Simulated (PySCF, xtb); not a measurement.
C₃H₇BO₂, SMILES CB(C)C(=O)O. One conformer was computed; it need not be the lowest.

Harmonic wavenumbers (cm⁻¹) from GFN2-xTB run with xtb at its own minimum, in rising order: 27, 40, 61, 131, 155, 250, 424, 500, 571, 670, 685, 713, 828, 877, 884, 1073, 1136, 1156, 1230, 1366, 1374, 1465, 1470, 1477, 1481, 1734, 2999, 3002, 3022, 3022, 3042, 3046, 3398.

Task: What does PBE-D3(BJ)/def2-SVP (PySCF) give at its own minimum? (Estimate from the structure and the level; the computed values follow.)

Result: 41, 66, 84, 139, 174, 270, 405, 484, 577, 598, 686, 731, 802, 835, 877, 1063, 1130, 1151, 1248, 1269, 1337, 1361, 1375, 1392, 1397, 1743, 2945, 2952, 3031, 3032, 3078, 3080, 3542. Paired by order, the mean absolute difference is 37 cm⁻¹ and the zero-point energies are 61.9 and 61.3 kcal/mol.
